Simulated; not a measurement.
Subject: the formation energy of NiTe (Pmma) from the elements. Reaction: Te (P3₁21) + Ni (fcc) → NiTe (Pmma). Negative: the products are lower in energy. The value is per atom of the solid.

NiTe (Pmma), 4 atoms in the cell; this is a structure built by hand that this text hasn't matched to a measured one; metallic (partly filled levels) with PBE; spin state with PBE: no moments, k-point mesh 12×8×8 on the run's own vectors.
```xyz
4
Lattice="0.0000 -3.1779 0.0000 -3.6851 0.0000 0.0000 0.0000 0.0000 -6.5665" Properties=species:S:1:pos:R:3 pbc="T T T"
Ni    -2.7639     0.0000    -0.8149
Ni    -0.9213     0.0000    -5.7516
Te    -2.7639    -1.5890    -4.8183
Te    -0.9213    -1.5890    -1.7482
```

Te (P3₁21), 3 atoms in the cell, k-point mesh 12×12×6 on the run's own vectors. Conventional cell: a = b = 4.316 Å, c = 5.967 Å, α = β = 90.00°, γ = 120.00°.

Ni (fcc, Fm-3m), 1 atom in the cell; spin state with PBE: net moment 0.6 μB a cell, k-point mesh 30×30×30 on the run's own vectors. Conventional cell: a = b = c = 3.480 Å, α = β = γ = 90.00°.

Computed with an electronic-structure code (plane waves, PAW), the program's default PAW set, cutoff 420 eV. The structures are at rest with PBE+D3(BJ); other levels are single points on them. Neutral cells; Fermi-Dirac smearing of at most 0.10 eV in the solids, energies taken to zero width. The lattices are those relaxed with PBE+D3(BJ), so at other levels the solids can be strained, which adds to the spread. A dispersion term (D3(BJ), or D4 for r2SCAN) was computed beside these levels and is taken off wherever the name lacks it. Static lattices, no vibrational contributions. Spin-orbit coupling is left out. The d electrons get no Hubbard U. Spin states are those reached from the starting moments, not proven ground states.

Levels: PBE, PBE+D3(BJ), LDA, PBEsol, RPBE.

### Question
At which levels does the right-hand side lie lower?

### Answer
uphill: PBE (0.04), LDA (0.03), PBEsol (0.03), RPBE (0.05); too close to call: PBE+D3(BJ) (0.02) (values in eV/atom; within 0.02 eV/atom of zero counts as too close to call). The levels shown span 0.03 eV/atom, from PBE+D3(BJ) (0.02) to RPBE (0.05).

The program is a quantum-chemistry and plane-wave code.
